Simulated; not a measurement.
Input and output of a self-consistent single point for BAs (F-43m, 2 atoms in the cell) (unnamed code).

Level of theory: PBE0, default PAW files made with PBE (plane waves; the unnamed code).

```
CELL_PARAMETERS angstrom
      0.00000     2.39444     2.39444
      2.39444     0.00000     2.39444
      2.39444     2.39444     0.00000
ATOMIC_POSITIONS crystal
  B  0.25000 0.25000 0.25000
  As 0.00000 0.00000 0.00000
```

Reference input (self-consistent single point, DFT, PBE0, plane waves, default PAW files made with PBE): basis.ecutwfc = 420 eV; kpoints.mp_grid.grid = 8 8 8; hamiltonian.xc = pbe0; hamiltonian.pseudopotentials = {kind: paw} (the program's default PAW files); scf.occupations.method = gaussian; scf.occupations.width = 0.05 eV. This run's input differs from it in these lines:

Input for the unnamed code:
```diff
@@ -12,3 +12,3 @@
   mp_grid:
-    grid: [8, 8, 8]
+    grid: [6, 6, 6]
 hamiltonian:
```

Output, abridged:

```
   [... inner SCF lines left out ...]
SCF 1 stopped early in 2 iterations: F = -5012.083398 eV  dr2 = 2.40e-5
Functional: x = 0.75 pbe(κ = 0.804, μ = 0.2195149727645171) + 0.25 exact, c = pbe(β = 0.06672455060314922)
Exchange kernel: α = 0.2500, full range, Wigner–Seitz truncation, v(0) = 11358.2303 eV·Å³, q-mesh 6×6×6, nearest image of the exchange supercell L = 20.32 Å, …
SCF 2 stopped early in 6 iterations: F = -5013.492919 eV  dr2 = 2.01e-6
hybrid outer 1: dexx = +6.021e-3 eV, tail = 6.33e-5 eV
Exchange kernel: α = 0.2500, full range, Wigner–Seitz truncation, v(0) = 11358.2303 eV·Å³, q-mesh 6×6×6, nearest image of the exchange supercell L = 20.32 Å, …
SCF 3 converged in 3 iterations: F = -5013.493169 eV  dr2 = 6.04e-9
hybrid outer 2: dexx = +3.530e-7 eV, tail = 3.80e-8 eV, Δε = 1.92e-3 eV (about 1.09e-4 eV left of the loop's levels)
hybrid SCF converged: 2 outer / 9 inner (+2 warm-up), last move |dexx| = 3.53e-7 eV, tail = 3.80e-8 eV
Stability not checked (fock_operator)
Free energy (F): -5013.493169 eV
Frozen-core exchange: fock
Internal energy: -5013.493169 eV  (E = F + TS)
E sigma→0 (E₀):  -5013.493169 eV
Fermi energy:    11.601602 eV
--- Forces (eV/Å), atoms counted from 1 ---
  atom   1  B     -0.00000000     0.00000000     0.00000000
  atom   2  As    -0.00000000     0.00000000     0.00000000
--- Stress (GPa, compression-positive) ---
       -1.619820       0.000000      -0.000000
       -0.000000      -1.619820       0.000000
       -0.000000       0.000000      -1.619820
  P = ⅓ Tr σ = -1.6198 GPa (-16.198 kbar)
  The stress holds the Pulay correction. Without it, at fixed plane waves, as pw.x and ABINIT print it: P = -1.7204 GPa
```

The run converged, with 11 iterations in all over 3 SCF loops. Against the reference run the free energy goes up by 7.0 meV/atom, the pressure moves little (-1.67 to -1.62 GPa) and the gap on the mesh goes from 2.512 to 2.617 eV.

The starting cell comes from a database of computed structures (which also holds hypothetical and non-ambient phases and stackings), without a prior relaxation at this level. Its lattice was rescaled by a random factor within 2.5 % of one. The unnamed code's pressure includes its estimate of the finite-basis (Pulay) stress. Another mesh or the band path of this cell gives a smaller gap, so this value is not converged in the mesh.
